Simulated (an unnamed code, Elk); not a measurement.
## SbIrO4: X-ray structure factors from the self-consistent density

Structure refinements treat a crystal as free atoms side by side. For a made-up structure of SbIrO4 (cell and positions from a PBEsol relaxation) the runs below show what the calculated density changes in F(hkl).

Program: Elk 11.2.3 (patched build). Level of theory: DFT, PBE, all-electron APW+lo, Dirac cores, scalar-relativistic bands, static density, no spin. Results are calculated unless marked as measured.

This account leaves out most program logs.

The structure was built from a prototype and need not be the compound's stable phase.

## Step 1: The structure

The structure is monoclinic, space group C2/m (No. 12). Conventional cell: a = 10.612 Å, b = 3.196 Å, c = 5.411 Å, α = 90.00°, β = 119.35°, γ = 90.00°. Ir has 6 O at 2.02 to 2.04 Å nearest. Nearest to Sb lie 6 O at 2.06 to 2.11 Å. O has 1 Ir at 2.02 Å and 2 Sb at 2.11 Å nearest. O has 2 Ir at 2.04 Å and 1 Sb at 2.06 Å nearest. Farther neighbours and most contacts between anions are not listed.

## Step 2: Ground state and structure factors

An all-electron density is needed, since X-rays see the cores too. Task 0 finds the density and task 195 Fourier-transforms it; tshift is off so that phases refer to the origin typed.

Contents of elk.in:

```
tasks
  0
  195

xctype
  20

spinpol
  .false.

rgkmax
  7.0

gmaxvr
  14.0

lmaxo
  7

lmaxapw
  8

swidth
  0.002

tshift
  .false.

ramdisk
  .false.

hmaxvr
  5.5

maxscl
  120

epspot
  1e-06

sppath
  './'

avec
  9.97298115265 -3.02014496408 -1.03646952475
  9.97298115265 3.02014496408 -1.03646952475
  -4.06344624682 -0.00000000000 9.38335497280

atoms
  3
  'Ir.in'
  1
  0.5000000000 0.5000000000 0.5000000000   0.000000 0.000000 0.000000
  'Sb.in'
  1
  0.0000000000 0.0000000000 0.0000000000   0.000000 0.000000 0.000000
  'O.in'
  4
  0.6077258746 0.6077258746 0.9280333910   0.000000 0.000000 0.000000
  0.9002997207 0.9002997207 0.5641125626   0.000000 0.000000 0.000000
  0.3922741254 0.3922741254 0.0719666090   0.000000 0.000000 0.000000
  0.0997002793 0.0997002793 0.4358874374   0.000000 0.000000 0.000000

ngridk
  7 7 5
```

On the command line:

```sh
> OMP_NUM_THREADS=4 elk
```

Run time: 2.2 min. Hardware: 4 threads of Arm Neoverse V1, shared host; peak memory 0.25 GiB; 8 min of CPU time.

SFACRHO.OUT:

```text

h k l indices transformed by vhmat matrix:
   1.000000000       0.000000000       0.000000000    
   0.000000000       1.000000000       0.000000000    
   0.000000000       0.000000000       1.000000000    

      h      k      l  multipl.   |H|            Re(F)            Im(F)           |F|

      0      0      0      1   0.0000000       160.00000      0.28534169E-15   160.00000    
      0      0      1      2  0.70494265      -26.091054      0.98324386E-14   26.091054    
     -1     -1      0      2  0.71891337       126.41807     -0.41670811E-13   126.41807    
     -1     -1      1      2  0.71903078      -27.925459      0.21069511E-13   27.925459    
      0      1      0      4   1.1005686      -24.585733     -0.21771828E-13   24.585733    
     -1      0      1      4   1.2082250       96.991689     -0.18260243E-13   96.991689    
      1      1      1      2   1.2290467      -24.819965      0.29029105E-13   24.819965    
      1      1     -2      2   1.2292528       94.668333      0.38861543E-13   94.668333    
      2      2     -1      2   1.2532914      -24.585125      0.15216869E-13   24.585125    
      0      1      1      4   1.3987791       82.696579     -0.83107517E-14   82.696579    
      0      0     -2      2   1.4098853       119.30061      0.17792032E-13   119.30061    
     -2     -1      1      4   1.4130482       120.64581      0.20133089E-13   120.64581    
      2      2      0      2   1.4378267       85.161991      0.88023736E-13   85.161991    
      2      2     -2      2   1.4380616       83.088533      0.44597132E-13   83.088533    
      1      2      0      4   1.4983071      -22.099340      0.26219836E-13   22.099340    
      1      0     -2      4   1.6438529      -21.986330     -0.70231705E-14   21.986330    
     -2     -1      2      4   1.6560117      -22.432458     -0.95983330E-14   22.432458    
      2      1      1      4   1.8673594       94.776270     -0.28092682E-13   94.776270
```

Elk indexes on the primitive cell of elk.in and gives |H| = 4π sin θ/λ in inverse bohr. Below, one row stands for each form hkl of the conventional cell (m members, Friedel mates merged), F is for one primitive cell and the density is static (no thermal factor). Free-atom factors are Waasmaier and Kirfel's, and R is Σm||F|−|F'||/Σm|F|.

```csv
hkl,m,sin θ/λ (Å⁻¹),"abs F, DFT",neutral atoms,diff.
001,2,0.106,26.091,25.862,+0.229
200,2,0.108,126.418,126.566,-0.148
2 0 -1,2,0.108,27.925,27.662,+0.264
110,4,0.166,24.586,24.439,+0.147
1 1 -1,4,0.182,96.992,97.494,-0.502
201,2,0.185,24.820,24.968,-0.148
2 0 -2,2,0.185,94.668,95.271,-0.603
4 0 -1,2,0.189,24.585,24.752,-0.167
111,4,0.210,82.697,83.483,-0.787
002,2,0.212,119.301,118.718,+0.583
3 1 -1,4,0.212,120.646,120.069,+0.577
400,2,0.216,85.162,85.619,-0.457
4 0 -2,2,0.216,83.088,83.847,-0.759
310,4,0.225,22.099,22.305,-0.206
1 1 -2,4,0.247,21.986,21.896,+0.091
3 1 -2,4,0.249,22.433,22.519,-0.087
311,4,0.281,94.776,94.825,-0.048
202,2,0.281,111.418,111.187,+0.231
2 0 -3,2,0.281,23.683,23.807,-0.124
401,2,0.284,23.493,23.700,-0.207
4 0 -3,2,0.284,20.674,20.582,+0.091
5 1 -1,4,0.284,109.876,109.752,+0.124
```

## Step 3: The highest occupied states alone

An energy window below the Fermi level keeps the highest occupied states, to see at which angles they scatter; shallow core shells can lie inside it and anion s states outside. No new self-consistency is needed.

Changes to elk.in since step 2:

```diff
@@ -1,3 +1,2 @@
 tasks
-  0
   195
@@ -40,2 +39,5 @@
 
+wsfac
+  -0.107740 0.559750
+
 sppath
```

On the command line:

```sh
> OMP_NUM_THREADS=4 elk
```

Run time: 13 s. Hardware: 4 threads; peak memory 0.17 GiB; 19 s of CPU time.

States within 10 eV below the Fermi level hold 28.40 electrons; any levels below the window count with the cores, and a count that is not whole means the window cuts a band. Their amplitudes can exceed the total, where window and core parts have opposite phase:

```csv
hkl,sin θ/λ (Å⁻¹),"abs F, window","abs F, all"
001,0.106,4.648,26.091
200,0.108,10.248,126.418
2 0 -1,0.108,5.354,27.925
110,0.166,3.131,24.586
1 1 -1,0.182,1.841,96.992
201,0.185,2.980,24.820
2 0 -2,0.185,2.825,94.668
4 0 -1,0.189,2.500,24.585
111,0.210,7.127,82.697
002,0.212,9.451,119.301
```

## Step 4: Another functional

The difference from free atoms is small, so it is set against the change that PBEsol makes.

Changes to elk.in since step 3:

```diff
@@ -1,2 +1,3 @@
 tasks
+  0
   195
@@ -4,3 +5,3 @@
 xctype
-  20
+  22
 
@@ -39,5 +40,2 @@
 
-wsfac
-  -0.107740 0.559750
-
 sppath
```

On the command line:

```sh
> OMP_NUM_THREADS=4 elk
```

Wall time 2.2 min (4 threads); peak memory 0.28 GiB; 8 min of CPU time.

Against the first run R = 0.02 %; the largest change is -0.077 at 3 1 -1.

## Step 5: Basis size

A smaller basis shows how fast F responds to it; the change is likely larger than the basis error of the first run, but doesn't show convergence.

Changes to elk.in since step 4:

```diff
@@ -5,3 +5,3 @@
 xctype
-  22
+  20
 
@@ -11,3 +11,3 @@
 rgkmax
-  7.0
+  5.5
```

On the command line:

```sh
> OMP_NUM_THREADS=4 elk
```

Elapsed: 73 s, on 4 threads; peak memory 0.23 GiB.

Against the first run R = 0.06 %; the largest change is +0.154 at 2 0 -4.

## Step 6: Settings against the effect

```csv
run,R against the first run (%),"R against neutral atoms, low angle (%)",wall time
"PBE, rgkmax 7",0.00,0.46,2.2 min
PBEsol,0.02,0.43,2.2 min
rgkmax 5.5,0.06,0.42,73 s
```

## Step 7: Summary of results

```
R against neutral atoms, sin θ/λ < 0.3 Å⁻¹ : 0.46 %
R against neutral atoms, 0.3 to 0.57 Å⁻¹   : 0.27 %
```

**Reading.** Independent neutral atoms miss the calculated amplitudes by R = 0.46 % below 0.3 Å⁻¹ and 0.27 % from there to 0.57 Å⁻¹; by shells, 0.36 % below 0.15 Å⁻¹ (3 forms), 0.47 % 0.15 to 0.3 (23 forms), 0.22 % 0.3 to 0.45 (48 forms), 0.31 % above 0.45 (75 forms). Bonding, aspherical density and the tables' own atoms all enter these figures, and the runs don't part them. The largest change of an amplitude is -0.79 electrons, at 111. The window's part falls from 28.4 electrons at the origin to at most 2.05 between 0.45 and 0.57 Å⁻¹, where compact states inside the window still scatter. Below 0.3 Å⁻¹ the changes that finished (PBEsol and rgkmax 5.5) move F by R = 0.06 % at most, against the 0.46 % that separates it from free atoms. The k-mesh has no finished test. These runs have no spin, though d or f shells may be open. Spin-orbit coupling is left out, which can matter for elements this heavy. Part of the difference isn't bonding: the tables are fits to free atoms and ions calculated by other methods than this functional. Thermal motion, anomalous dispersion and extinction are left out.

[Logs are printed without paths, hosts, clocks, repeated set-up lines and the standing remarks that a program may print on its own settings, such as how far it seeks lower states.]

[Hosts, paths, dates, database ids (printed as entryN), source tags and the programs' standing remarks are cut or masked in the printed files.]
